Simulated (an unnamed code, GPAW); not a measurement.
# Ballistic transport through nonane-1,9-dithiol between two Al chains, from relaxation to T(E), part 2 of 4

Aim: the conductance of nonane-1,9-dithiol between two Al chains after relaxation, and whether geometry, basis or functional moves it most.

GPAW 26.7.0 and the unnamed code; unnamed-code plane waves; relaxation of the junction with the lead ends held (the session's first sound run).

So far. Step 2 (Relaxing the atoms): The relaxation lowered the energy of the cell by 2.56 eV.

**3. Plane waves, PBE**

Plane waves give the reference curve, free of the bias of atom-centred orbitals.

This step: unnamed-code plane waves; Landauer transmission by layers, zero bias (unnamed code).

Contents of input.yaml:

```yaml
crystal:
  lattice:
    - [16.2148587121, 0.0, 0.0]
    - [0.0, 10.6051177472, 0.0]
    - [0.0, 0.0, 43.690959612]
  atoms:
    - { symbol: Al, position: [0.5, 0.5, 0.0274656362] }
    - { symbol: Al, position: [0.5, 0.5, 0.0823969085] }
    - { symbol: Al, position: [0.5, 0.5, 0.1373281808] }
    - { symbol: Al, position: [0.5, 0.5, 0.1922594531] }
    - { symbol: Al, position: [0.5, 0.5, 0.2471907254] }
    - { symbol: Al, position: [0.4196439954, 0.584753902, 0.2932421312] }
    - { symbol: Al, position: [0.3458132019, 0.6687120663, 0.3478194673] }
    - { symbol: S, position: [0.4662160023, 0.543198359, 0.3420311406] }
    - { symbol: H, position: [0.6039271371, 0.4898550429, 0.3587819064] }
    - { symbol: H, position: [0.5317475645, 0.3685366117, 0.3678641839] }
    - { symbol: C, position: [0.5430953638, 0.4705356041, 0.3687603851] }
    - { symbol: C, position: [0.5346063545, 0.5232109119, 0.4010232648] }
    - { symbol: H, position: [0.5451569279, 0.6258337434, 0.4004953019] }
    - { symbol: H, position: [0.4708298823, 0.5094552213, 0.4089687776] }
    - { symbol: H, position: [0.6582554901, 0.4689105789, 0.413705876] }
    - { symbol: H, position: [0.5822450285, 0.3599840097, 0.4251560762] }
    - { symbol: C, position: [0.5956640221, 0.461701433, 0.423386269] }
    - { symbol: C, position: [0.5960419481, 0.520490485, 0.4555343182] }
    - { symbol: H, position: [0.6066708916, 0.6229470835, 0.4534432896] }
    - { symbol: H, position: [0.4637451876, 0.5323263139, 0.4613154344] }
    - { symbol: H, position: [0.6495948424, 0.4828938437, 0.4680449061] }
    - { symbol: H, position: [0.5080775145, 0.3957080726, 0.4772399232] }
    - { symbol: C, position: [0.5174844524, 0.4980789316, 0.4742833973] }
    - { symbol: C, position: [0.5172329081, 0.5626386808, 0.5057840864] }
    - { symbol: H, position: [0.531156622, 0.6637423686, 0.502695393] }
    - { symbol: H, position: [0.4542029458, 0.5585527939, 0.5151083657] }
    - { symbol: H, position: [0.6401369926, 0.5047124595, 0.5191451409] }
    - { symbol: H, position: [0.5613213601, 0.4078971061, 0.5337652073] }
    - { symbol: C, position: [0.5778155647, 0.5070319548, 0.529124823] }
    - { symbol: C, position: [0.582950193, 0.5807374224, 0.559391033] }
    - { symbol: H, position: [0.5935318896, 0.6812359692, 0.5543526383] }
    - { symbol: H, position: [0.4499936199, 0.5920777538, 0.5670256559] }
    - { symbol: H, position: [0.6369221053, 0.5490666426, 0.5725703727] }
    - { symbol: H, position: [0.4997427284, 0.4716458412, 0.588243152] }
    - { symbol: C, position: [0.5064622463, 0.5684588758, 0.5796251105] }
    - { symbol: S, position: [0.5101135484, 0.680796136, 0.6120424124] }
    - { symbol: Al, position: [0.5110718401, 0.5683913025, 0.6548777594] }
    - { symbol: Al, position: [0.5140135303, 0.6607184409, 0.7099653228] }
    - { symbol: Al, position: [0.5, 0.5, 0.7528092746] }
    - { symbol: Al, position: [0.5, 0.5, 0.8077405469] }
    - { symbol: Al, position: [0.5, 0.5, 0.8626718192] }
    - { symbol: Al, position: [0.5, 0.5, 0.9176030915] }
    - { symbol: Al, position: [0.5, 0.5, 0.9725343638] }
kpoints:
  mp_grid: { grid: [1, 1, 2] }
hamiltonian:
  xc: pbe
scf:
  occupations: { method: fermi_dirac, width: 0.1 }
output:
  transmission:
    leads: [[0, 1]]
    e_range: [-2, 2]
    de: 0.025
    kmesh: [1, 1]
    reduced_basis: true
  write_potential: true
  write_density: true
  volumetric_format: npy
```

The run is started by

```bash
$ dft run input.yaml --threads 4 --pin off --max-ram 8192MiB --backend cpu --events-out ev --progress --plain --runs-dir out
```

Numbers of over 12 decimals in the logs are rounded to 6 here.

Log:

```text
Engine: dft, aarch64-unknown-linux-gnu
Pseudopotentials: kind: paw
Pseudopotential: Al, paw, valence charge 3, recommended cutoff 420 eV (normal), Al.paw
Pseudopotential: S, paw, valence charge 6, recommended cutoff 420 eV (normal), S.paw
Pseudopotential: H, paw, valence charge 1, recommended cutoff 420 eV (normal), H.paw
Pseudopotential: C, paw, valence charge 4, recommended cutoff 420 eV (normal), C.paw
Functional definition: PBE
  parameter kappa = 0.804
  parameter beta = 0.066725
  exchange = pbe_x(kappa = kappa, mu = beta*pi^2/3)
  correlation = pbe_c(beta = beta)
Crystal: 43 atoms, lattice volume = 7513.119 Å³
Basis set: ecut = 420 eV, 146863 PW (Γ)
Bands: 97, of which v1, the nominal top of the filled ones, is band 54 counted from 1 (53 counted from 0)
Symmetry: 1 space group operations
Space group: P1 (ITA 1), of the structure as read, at distance tolerance 2.0e-4 Å
k-points: 2
Non-local potential: Al, projectors of the file, l = 0: 2, l = 1: 2, l = 2: 1
Non-local potential: S, projectors of the file, l = 0: 2, l = 1: 2, l = 2: 2
Non-local potential: H, projectors of the file, l = 0: 2, l = 1: 1
Non-local potential: C, projectors of the file, l = 0: 2, l = 1: 2, l = 2: 1
PAW form: soft (Blöchl's): semilocal exchange-correlation on the pseudo side does not see the compensation charge
PAW one-centre angular grid: Al, 110 points (default); XC on 64 Gauss nodes
PAW one-centre angular grid: S, 110 points (default); XC on 64 Gauss nodes
PAW one-centre angular grid: H, 110 points (default); XC on 64 Gauss nodes
PAW one-centre angular grid: C, 110 points (default); XC on 64 Gauss nodes
Initial density: superposition of atomic densities (neutral atoms: chi_scale 0, normalization atom), corrected by the library's trained network
Initial wavefunctions: pseudopotential atomic-orbital guess
Functional: x = pbe(κ = 0.804, μ = 0.219515), c = pbe(β = 0.066725)
SCF iter   1: F=—  HF=-11853.519518 eV  |F-HF|=—  |Δ(HF+E_count)|=         —  Δρ=1.51e-3  dr2=1.11e0  ethr=1.77e-3  ⟨swp⟩=11.0  Hψ=1253  notcnv=0  defer=31
preconditioner: auto → LDOS  [metal: Δε(μ)=0.059 eV  Ē_g=6.873 eV  σ=0.100 eV  W_gap=0.15  n_scr=312 (ndim 8)  ℏωp=4.0 eV  f_vac=0.772  D(μ)=17.11/eV (n_scr^D=28)  β→1.0]
SCF iter   2: F=—  HF=-11853.476878 eV  |F-HF|=—  |Δ(HF+E_count)|=   4.26e-2  Δρ=1.08e-3  dr2=3.15e-1  ethr=1.03e-3  ⟨swp⟩=3.5  Hψ=359  notcnv=0  defer=41
SCF iter   3: F=—  HF=-11853.444470 eV  |F-HF|=—  |Δ(HF+E_count)|=   3.24e-2  Δρ=6.26e-4  dr2=5.71e-2  ethr=2.92e-4  ⟨swp⟩=2.5  Hψ=297  notcnv=0  defer=41
SCF iter   4: F=—  HF=-11853.432221 eV  |F-HF|=—  |Δ(HF+E_count)|=   1.22e-2  Δρ=1.48e-4  dr2=5.05e-3  ethr=5.29e-5  ⟨swp⟩=3.5  Hψ=351  notcnv=0  defer=35
SCF iter   5: F=—  HF=-11853.432981 eV  |F-HF|=—  |Δ(HF+E_count)|=   7.60e-4  Δρ=7.87e-5  dr2=1.52e-3  ethr=4.68e-6  ⟨swp⟩=2.0  Hψ=226  notcnv=0  defer=35
SCF iter   6: F=—  HF=-11853.433102 eV  |F-HF|=—  |Δ(HF+E_count)|=   1.21e-4  Δρ=3.85e-5  dr2=3.34e-4  ethr=1.41e-6  ⟨swp⟩=2.0  Hψ=255  notcnv=0  defer=35
SCF iter   7: F=—  HF=-11853.433105 eV  |F-HF|=—  |Δ(HF+E_count)|=   3.06e-6  Δρ=1.80e-5  dr2=6.97e-5  ethr=3.09e-7  ⟨swp⟩=2.0  Hψ=225  notcnv=0  defer=35
SCF iter   8: F=—  HF=-11853.433046 eV  |F-HF|=—  |Δ(HF+E_count)|=   5.93e-5  Δρ=9.28e-6  dr2=1.45e-5  ethr=6.46e-8  ⟨swp⟩=2.0  Hψ=289  notcnv=0  defer=35
SCF iter   9: F=—  HF=-11853.433050 eV  |F-HF|=—  |Δ(HF+E_count)|=   4.45e-6  Δρ=4.06e-6  dr2=3.22e-6  ethr=1.34e-8  ⟨swp⟩=2.0  Hψ=231  notcnv=0  defer=35
SCF iter  10: F=—  HF=-11853.433052 eV  |F-HF|=—  |Δ(HF+E_count)|=   1.91e-6  Δρ=1.69e-6  dr2=6.23e-7  ethr=2.98e-9  ⟨swp⟩=3.0  Hψ=322  notcnv=0  defer=35
SCF iter  11: F=—  HF=-11853.433053 eV  |F-HF|=—  |Δ(HF+E_count)|=   3.97e-7  Δρ=1.05e-6  dr2=1.71e-7  ethr=5.77e-10  ⟨swp⟩=2.0  Hψ=257  notcnv=0  defer=35
SCF iter  12: F=-11853.433053 eV  HF=-11853.433053 eV  |F-HF|=3.31e-8  |Δ(HF+E_count)|=   4.63e-8  Δρ=4.67e-7  dr2=4.17e-8  ethr=9.26e-11  ⟨swp⟩=33.5  Hψ=1541  notcnv=0
SCF 1 converged in 12 iterations: F = -11853.433053 eV  dr2 = 4.17e-8
[...]
WARN: The output density's exchange-correlation potential varies sharply where the density is thin. Do not read a vacuum level from v_tot or v_xc, or from such a field of the output density. On a cell that repeats whose density bears no net charge and no dipole along the vacuum's axis use v_es (v_loc + v_h of the components); under efield.dipole_correction with no amplitude use v_es + v_field, which holds any externa [...]
SCF converged after 12 iterations
Free energy (F): -11853.433053 eV
Harris-Foulkes:  -11853.433053 eV  (|F-HF|=3.31e-8)
Internal energy: -11852.832092 eV  (E = F + TS)
E sigma→0 (E₀):  -11853.132573 eV
Entropy (-TS):   -0.600960 eV (-13.976 meV/atom)
Fermi energy:    -3.363700 eV
--- Per-component energies (eV) ---
  E_band       = -1022.802807
  E_kinetic    = 1549.158032
  E_local      = -18426.874862  (includes V_loc(G=0)·N_el)
  E_nonlocal   = 488.940332
  E_hartree    = 8386.005132
  E_xc         = -1305.524004
  E_vxc        = -1269.956204  (∫ρ·V_xc dr)
  E_paw        = -8648.367758  (= ΣΔE_a)
  E_vpaw       = -136.056592  (= ΣTr[D̂ρ^β])
  E_aug_tail   = -0.024748  (compensation charges beyond the density's cutoff)
  E_ewald      = 6103.855784
  E_smearing   = -0.600960  (= −TS)
  E_closure    = 0.000000  (closes the sum)
  Σ components = -11853.433053   (vs F -11853.433053, Δ=0.00e0)
--- Band table (eV) ---
  k-point 0: bands = [... 50 lower, -3.7068, -3.5896, -3.5591, -3.4087, -3.3514, -3.1691, -3.0978, -2.8615, ... 39 higher]
  k-point 1: bands = [... 50 lower, -3.7069, -3.5897, -3.5591, -3.4086, -3.3516, -3.1693, -3.0974, -2.8613, ... 39 higher]
Error: transmission: the layers need 7.05 GiB and 6.95 GiB are left: raise the memory limit; a lower cutoff, a narrower range of energies or a smaller cross-section takes less, and so, most of all in a narrow cell, do fewer energies or wavevectors
```

The job ended after 11 min (4 threads of Arm Neoverse N1, shared host; peak memory 6.1 GiB).

The run ended with an error after its SCF cycle had converged; no result of it is taken.

The program's message: “Error: transmission: the layers need 7.05 GiB and 6.95 GiB are left: raise the memory limit; a lower cutoff, a narrower range of energies or a smaller cross-section takes less, and so, most of all in …”

**4. GPAW, dzp**

The script solves lead and junction separately, takes H and S in the orbital basis, and joins semi-infinite leads through their self-energies; the dzp basis is the working standard.

This step: GPAW LCAO, PAW setups; Landauer transmission from Green's functions with principal layers (ASE), zero bias (GPAW 26.7.0).

Contents of run.py:

```python
import json
import numpy as np
from ase import Atoms
from ase.transport.calculators import TransportCalculator
from gpaw import GPAW, FermiDirac
from gpaw.lcao.tools import get_lcao_hamiltonian
from scipy.linalg import eigh

# The junction with lead layers at both ends, along the third cell vector
device = Atoms(
    ['Al', 'Al', 'Al', 'Al', 'Al', 'Al', 'Al', 'S', 'H', 'H', 'C', 'C', 'H', 'H', 'H', 'H', 'C', 'C', 'H', 'H', 'H', 'H', 'C', 'C', 'H', 'H', 'H', 'H', 'C', 'C', 'H', 'H', 'H', 'H', 'C', 'S', 'Al', 'Al', 'Al', 'Al', 'Al', 'Al', 'Al'],
    positions=[
        [8.10743, 5.30256, 1.20000],
        [8.10743, 5.30256, 3.60000],
        [8.10743, 5.30256, 6.00000],
        [8.10743, 5.30256, 8.40000],
        [8.10743, 5.30256, 10.80000],
        [6.80447, 6.20138, 12.81203],
        [5.60731, 7.09177, 15.19657],
        [7.55963, 5.76068, 14.94367],
        [9.79259, 5.19497, 15.67553],
        [8.62221, 3.90837, 16.07234],
        [8.80621, 4.99009, 16.11150],
        [8.66857, 5.54871, 17.52109],
        [8.83964, 6.63704, 17.49802],
        [7.63444, 5.40283, 17.86824],
        [10.67352, 4.97285, 18.07521],
        [9.44102, 3.81767, 18.57548],
        [9.65861, 4.89640, 18.49815],
        [9.66474, 5.51986, 19.90273],
        [9.83708, 6.60643, 19.81137],
        [7.51956, 5.64538, 20.15531],
        [10.53309, 5.12115, 20.44933],
        [8.23841, 4.19653, 20.85107],
        [8.39094, 5.28219, 20.72190],
        [8.38686, 5.96685, 22.09819],
        [8.61263, 7.03907, 21.96324],
        [7.36484, 5.92352, 22.50558],
        [10.37973, 5.35254, 22.68195],
        [9.10175, 4.32580, 23.32071],
        [9.36920, 5.37713, 23.11797],
        [9.45246, 6.15879, 24.44033],
        [9.62404, 7.22459, 24.22020],
        [7.29658, 6.27905, 24.77390],
        [10.32760, 5.82292, 25.01615],
        [8.10326, 5.00186, 25.70091],
        [8.21221, 6.02857, 25.32438],
        [8.27142, 7.21992, 26.74072],
        [8.28696, 6.02786, 28.61224],
        [8.33466, 7.00700, 31.01907],
        [8.10743, 5.30256, 32.89096],
        [8.10743, 5.30256, 35.29096],
        [8.10743, 5.30256, 37.69096],
        [8.10743, 5.30256, 40.09096],
        [8.10743, 5.30256, 42.49096]],
    cell=[[16.21486, 0.0, 0.0], [0.0, 10.60512, 0.0], [0.0, 0.0, 43.69096]],
    pbc=True)

# One principal layer of the lead: the first 4 atoms of the device
lead = Atoms(
    ['Al', 'Al', 'Al', 'Al'],
    positions=[
        [8.10743, 5.30256, 1.20000],
        [8.10743, 5.30256, 3.60000],
        [8.10743, 5.30256, 6.00000],
        [8.10743, 5.30256, 8.40000]],
    cell=[[16.21486, 0.0, 0.0], [0.0, 10.60512, 0.0], [0.0, 0.0, 9.6]],
    pbc=True)

settings = dict(mode='lcao', basis='dzp', xc='PBE', h=0.2,
                occupations=FermiDirac(0.1), maxiter=250,
                mixer=dict(beta=0.1, nmaxold=8, weight=100.0),
                convergence=dict(density=0.0001))
energies = np.arange(-2, 2 + 1e-9, 0.025)
eta = 0.0001
n1, n2 = 1, 1
# k and -k transmit alike, so half of the mesh across the current serves
mesh = [(i, j) for i in range(n1) for j in range(n2) if (i, j) <= (-i % n1, -j % n2)]
weights = np.array([1 if (i, j) == (-i % n1, -j % n2) else 2 for i, j in mesh]) / (n1 * n2)

# [... helper functions left out ...]
fermi_lead = ground_state(lead, (1, 1, 12), 'lead.txt')
fermi_device = ground_state(device, (1, 1, 2), 'device.txt')
# [... loop over the mesh left out, but for ...]
        # Shift the lead onto the potential of the device's first layer
        shift = ((H[:, 0, 0] - H0[:, 0, 0]) / S0[0, 0]).real.mean()
# [...]
kT = 8.617333e-5 * 300
bias = [0.1, 0.2, 0.5, 1.0, 1.5, 2.0]
# [... integrals and printing left out ...]
```

The run is started by

```bash
$ OMP_NUM_THREADS=1 OPENBLAS_NUM_THREADS=1 python run.py
```

Log:

```text
basis functions: device 415, principal layer 52
Fermi level: lead -3.6846 eV, device -3.2821 eV; lead shifted by 0.0177 eV
largest coupling past the next layer 1.40e-15 eV, largest misfit of the first layer 0.087 eV
  E-E_F (eV)   T (one spin)  channels
    -2.000    2.0403e-07    1.0000
    -1.975    5.1586e-07    1.0000
    -1.950    9.5344e-07    1.0000
    -1.925    1.5272e-06    1.0000
    -1.900    2.2556e-06    1.0000
    -1.875    3.1616e-06    1.0000
    -1.850    4.2696e-06    1.0000
    -1.825    5.6027e-06    1.0000
    -1.800    7.1788e-06    1.0000
    -1.775    9.0059e-06    1.0000
    -1.750    1.1077e-05    1.0000
    -1.725    1.3366e-05    1.0000
    -1.700    1.5822e-05    1.0000
    -1.675    1.8368e-05    1.0000
    -1.650    2.0892e-05    1.0000
    -1.625    2.3237e-05    1.0000
[...]
1.825    3.4084e-05    3.0000
     1.850    3.8813e-05    3.0000
     1.875    4.4663e-05    3.0000
     1.900    5.1928e-05    3.0000
     1.925    6.0993e-05    3.0000
     1.950    7.2374e-05    3.0000
     1.975    8.6761e-05    3.0000
     2.000    1.0509e-04    3.0000
conductance at 300 K: 3.5848e-06 G0 a cell; thermopower -40.01 uV/K
current from the zero-bias T(E) at 0.1 V: 2.7848e-05 uA
current from the zero-bias T(E) at 0.2 V: 5.6114e-05 uA
current from the zero-bias T(E) at 0.5 V: 0.00014634 uA
current from the zero-bias T(E) at 1.0 V: 0.00032066 uA
current from the zero-bias T(E) at 1.5 V: 0.00052139 uA
current from the zero-bias T(E) at 2.0 V: 0.00071566 uA
```

Numbers from this step:

* conductance: 3.58e-6 G₀
* thermopower: -40.01 μV/K
* largest coupling past the next principal layer: 1.40e-15 eV
* largest misfit of the first principal layer: 0.08706 eV
* shift that aligns the lead: 0.01765 eV
* basis functions of the junction: 415
* basis functions of a principal layer: 52
* transmission at the Fermi level (one spin): 3.56e-6
* open channels of the lead at the Fermi level (one spin): 2

One spin. The transmission, zone mean by energy, zero at the Fermi level:

energy (eV), transmission, zone mean and a bar:
```
   -2.000    0.00000 
   -1.800    0.00001 ##
   -1.600    0.00003 #######
   -1.550    0.00003 ########
   -1.400    0.00001 ##
   -1.200    0.00000 
   -1.000    0.00000 
   -0.800    0.00000 
   -0.600    0.00000 
   -0.400    0.00000 
   -0.200    0.00000 
    0.000    0.00000 #
    0.200    0.00001 ##
    0.400    0.00001 ###
    0.600    0.00001 ###
    0.800    0.00001 ###
    1.000    0.00001 ###
    1.200    0.00001 ####
    1.400    0.00002 #####
    1.600    0.00002 #####
    1.800    0.00003 #########
    2.000    0.00011 ##############################
```

Crossings of the lead's bands, unfolded to its shortest repeat. Open channels, zone mean against energy, zero at the Fermi level:

| energy (eV) | open channels, zone mean |
| --- | --- |
| -2.000 | 1 |
| -1.800 | 1 |
| -1.600 | 1 |
| -1.400 | 1 |
| -1.200 | 0 |
| -1.000 | 0 |
| -0.800 | 0 |
| -0.600 | 0 |
| -0.400 | 0 |
| -0.200 | 2 |
| 0.000 | 2 |
| 0.200 | 2 |
| 0.400 | 2 |
| 0.600 | 2 |
| 0.800 | 2 |
| 1.000 | 3 |
| 1.200 | 3 |
| 1.400 | 3 |
| 1.600 | 3 |
| 1.800 | 3 |
| 2.000 | 3 |

Not self-consistent under bias; the bias window is split evenly. Current through one cell, from the zero-bias transmission against bias:

| bias (V) | current through one cell, from the zero-bias transmission (nA) |
| --- | --- |
| 0.100 | 0.0278 |
| 0.200 | 0.0561 |
| 0.500 | 0.146 |
| 1.000 | 0.321 |
| 1.500 | 0.521 |
| 2.000 | 0.716 |

The transmission of the three most open eigenchannels by energy, zero at the Fermi level:

| energy (eV) | channel 1 | channel 2 | channel 3 |
| --- | --- | --- | --- |
| -2.000 | 2.0e-7 | 0 | 0 |
| -1.900 | 2.3e-6 | 0 | 0 |
| -1.800 | 7.2e-6 | 0 | 0 |
| -1.700 | 1.6e-5 | 0 | 0 |
| -1.600 | 2.5e-5 | 0 | 0 |
| -1.500 | 2.2e-5 | 0 | 0 |
| -1.400 | 6.0e-6 | 0 | 0 |
| -1.300 | 3.0e-7 | 0 | 0 |
| -1.200 | 0 | 0 | 0 |
| -1.100 | 0 | 0 | 0 |
| -1.000 | 0 | 0 | 0 |
| -0.900 | 0 | 0 | 0 |
| -0.800 | 4.7e-12 | 0 | 0 |
| -0.700 | 0 | 0 | 0 |
| -0.600 | 0 | 0 | 0 |
| -0.500 | 0 | 0 | 0 |
| -0.400 | 0 | 0 | 0 |
| -0.300 | 2.2e-7 | 1.4e-10 | 0 |
| -0.200 | 6.8e-7 | 3.1e-10 | 0 |
| -0.100 | 1.7e-6 | 4.4e-10 | 0 |
| 0.000 | 3.6e-6 | 3.3e-10 | 0 |
| 0.100 | 5.6e-6 | 1.3e-10 | 0 |
| 0.200 | 7.2e-6 | 1.0e-11 | 0 |
| 0.300 | 8.3e-6 | 4.6e-11 | 0 |
| 0.400 | 9.1e-6 | 3.6e-10 | 0 |
| 0.500 | 9.8e-6 | 1.2e-9 | 0 |
| 0.600 | 1.0e-5 | 2.9e-9 | 0 |
| 0.700 | 1.1e-5 | 6.2e-9 | 0 |
| 0.800 | 1.1e-5 | 1.3e-8 | 0 |
| 0.900 | 9.9e-6 | 2.7e-8 | 0 |
| 1.000 | 9.1e-6 | 2.6e-7 | 6.6e-12 |
| 1.100 | 1.0e-5 | 4.0e-7 | 1.3e-11 |
| 1.200 | 1.3e-5 | 5.1e-7 | 2.4e-11 |
| 1.300 | 1.6e-5 | 6.1e-7 | 6.2e-11 |
| 1.400 | 1.8e-5 | 7.2e-7 | 2.1e-10 |
| 1.500 | 1.7e-5 | 8.2e-7 | 5.9e-10 |
| 1.600 | 1.7e-5 | 9.3e-7 | 1.0e-9 |
| 1.700 | 2.0e-5 | 1.0e-6 | 1.4e-9 |
| 1.800 | 2.9e-5 | 1.1e-6 | 1.7e-9 |
| 1.900 | 5.1e-5 | 1.2e-6 | 2.0e-9 |
| 2.000 | 1.0e-4 | 1.3e-6 | 2.3e-9 |

Couplings past the next layer reach 1.4e-15 eV, small enough to drop; the matrix elements of the cell's first layer differ from the bulk lead's by up to 0.087 eV. That layer keeps its own values in the calculation, and only beyond it is the lead taken as perfect. The Fermi levels of lead and junction count from different zeros of potential, one for each periodic cell; with both set to zero, the small remaining shift is what aligns them. By hand: G = 3.58e-6 × 77.48 μS = 2.8e-4 μS, a resistance of 3.6e6 kΩ; at 0.1 V a linear junction would pass 2.8e-5 μA, and the integral over the bias window gives 2.8e-5 μA. Mott's formula, S = -(π²/3)(k_B²T/e) d ln T/dE, has the prefactor 7.33 μV/K·eV at 300 K; T = 3.05e-6 at -0.025 eV and 4.09e-6 at 0.025 eV give a slope of 5.85 per eV and S = -42.8 μV/K, beside -40.0 μV/K from the thermal integral, which interpolates the same grid.

[end of part 2 of 4]

[Logs are printed without paths, hosts, clocks, repeated set-up lines and the standing remarks that a program may print on its own settings, such as how far it seeks lower states.]

[Hosts, paths, dates, database ids (printed as entryN), source tags and the programs' standing remarks are cut or masked in the printed files.]
